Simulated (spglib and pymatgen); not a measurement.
# Tb5Tl3: a form to analyse

Given:

```yaml
crystal:
  lattice:
    - [-4.04779, 4.04779, 7.28268]
    - [4.04779, -4.04779, 7.28268]
    - [4.04779, 4.04779, -7.28268]
  atoms:
    - { symbol: Tb, position: [0.50000, 0.50000, 0.00000] }
    - { symbol: Tb, position: [0.00000, 0.00000, 0.00000] }
    - { symbol: Tb, position: [0.51108, 0.01108, 0.82424] }
    - { symbol: Tb, position: [0.48892, 0.98892, 0.17576] }
    - { symbol: Tb, position: [0.01108, 0.18684, 0.50000] }
    - { symbol: Tb, position: [0.98892, 0.81316, 0.50000] }
    - { symbol: Tb, position: [0.18684, 0.68684, 0.17576] }
    - { symbol: Tb, position: [0.81316, 0.31316, 0.82424] }
    - { symbol: Tb, position: [0.68684, 0.51108, 0.50000] }
    - { symbol: Tb, position: [0.31316, 0.48892, 0.50000] }
    - { symbol: Tl, position: [0.25000, 0.25000, 0.00000] }
    - { symbol: Tl, position: [0.75000, 0.75000, 0.00000] }
    - { symbol: Tl, position: [0.86630, 0.36630, 0.23260] }
    - { symbol: Tl, position: [0.13370, 0.63370, 0.76740] }
    - { symbol: Tl, position: [0.36630, 0.13370, 0.50000] }
    - { symbol: Tl, position: [0.63370, 0.86630, 0.50000] }
```

Problem. Reduce this cell to its standard setting and name the space group.

Solution. Tetragonal, point group 4/mmm, Pearson symbol tI32; the primitive cell holds 16 atoms. Sites, in one of the equivalent choices of origin:

Space group I4/mcm (No. 140); a = 8.096 Å, b = 8.096 Å, c = 14.565 Å, α = 90.00°, β = 90.00°, γ = 90.00°

```tsv
atom	site	symmetry	x	y	z
Tb	4c	4/m..	0.0000	0.0000	0.0000
Tb	16l	..m	0.3379	0.1621	0.1510
Tl	4a	422	0.0000	0.0000	0.2500
Tl	8h	m.2m	0.1337	0.3663	0.0000
```

Structure: Materials Project mp-1105771, relaxed with DFT. By spglib and pymatgen, symprec 0.01 Å.
